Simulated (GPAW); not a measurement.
## Convergence series on Sn3P (Fm-3m, 4 atoms in the cell)

Space group Fm-3m (No. 225); a = b = c = 7.347 Å, α = β = γ = 90.00°

```tsv
atom	site	symmetry	x	y	z
Sn	8c	-43m	0.2500	0.2500	0.2500
Sn	4b	m-3m	0.5000	0.5000	0.5000
P	4a	m-3m	0.0000	0.0000	0.0000
```
(The calculation used a cell of 4 atoms; values per cell refer to that cell.)

Method of the run: PBEsol, LCAO dzp, GPAW PAW datasets PBEsol (made by gpaw-setup) in GPAW.

The starting cell comes from a database of computed structures (which also holds hypothetical and non-ambient phases and stackings), without a prior relaxation at this level. Values carry the incompleteness of an atom-centred basis.

Held fixed: mode = lcao; h = 0.18 Å; basis = dzp; xc = PBEsol; mesh shift (steps) = 0 0 0; occupations.name = fermi-dirac; occupations.width = 0.1 eV; symmetry.symmorphic = false; symmetry.tolerance = 0.0005; maxiter = 150.

ΔF is the free energy per atom less that of the last row (15 15 15).

| kpts | ΔF (meV/atom) | k-points | iterations |
|---|---|---|---|
| 1 1 1 | 2747.3 | 1 | 12 |
| 2 2 2 | -198.5 | 3 | 11 |
| 3 3 3 | -25.6 | 4 | 9 |
| 4 4 4 | 6.1 | 8 | 11 |
| 5 5 5 | 36.4 | 10 | 11 |
| 6 6 6 | -19.0 | 16 | 11 |
| 9 9 9 | 3.1 | 35 | 11 |
| 10 10 10 | 3.1 | 47 | 11 |
| 12 12 12 | 2.7 | 72 | 11 |
| 15 15 15 | 0.00 | 120 | 11 |

Energy within 10 meV/atom of the last row: from kpts = 9 9 9 on; the one before it is off by 19 meV/atom.
